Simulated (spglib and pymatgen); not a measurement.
Simulated powder pattern, Co Kα, λ = 1.79026 Å (kinematic, ideal powder, no thermal factors, no anomalous dispersion; the 14 strongest lines at most, above 1 %, up to 2θ = 90°):

| 2θ (°) | I/Imax (%) |
|---|---|
| 29.01 | 35 |
| 31.53 | 45 |
| 31.79 | 41 |
| 32.81 | 100 |
| 32.84 | 28 |
| 36.77 | 25 |
| 38.14 | 29 |
| 38.38 | 36 |
| 40.37 | 23 |
| 40.70 | 28 |
| 41.94 | 44 |
| 42.87 | 39 |
| 45.26 | 37 |
| 46.27 | 27 |

Problem. Pick the candidate that matches the pattern.
(A) Ge(SeO3)2, P2₁/c (No. 14), a = 5.0766 Å, b = 6.8186 Å, c = 8.8349 Å, α = γ = 90.00°, β = 124.03°
(B) Mn(SeO3)2, P2₁/c (No. 14), a = 5.0742 Å, b = 6.7472 Å, c = 8.7914 Å, α = γ = 90.00°, β = 124.23°
(C) Pr2Se2O, P2₁/c (No. 14), a = 8.9198 Å, b = 7.3878 Å, c = 7.3959 Å, α = γ = 90.00°, β = 99.82°
(D) PrCrSe3, Pnma (No. 62), a = 8.1881 Å, b = 3.9738 Å, c = 13.7745 Å, α = β = γ = 90.00°

Solution. C, Pr2Se2O, P2₁/c (No. 14), a = 8.9198 Å, b = 7.3878 Å, c = 7.3959 Å, α = γ = 90.00°, β = 99.82°

Other candidates: Mn(SeO3)2, DFT-relaxed, Materials Project mp-28669; Ge(SeO3)2, DFT-relaxed, Materials Project mp-1205339; PrCrSe3, DFT-relaxed, Materials Project mp-861512.

Structure: Materials Project mp-10925, relaxed with DFT. (spglib and pymatgen; tolerance 0.01 Å.)
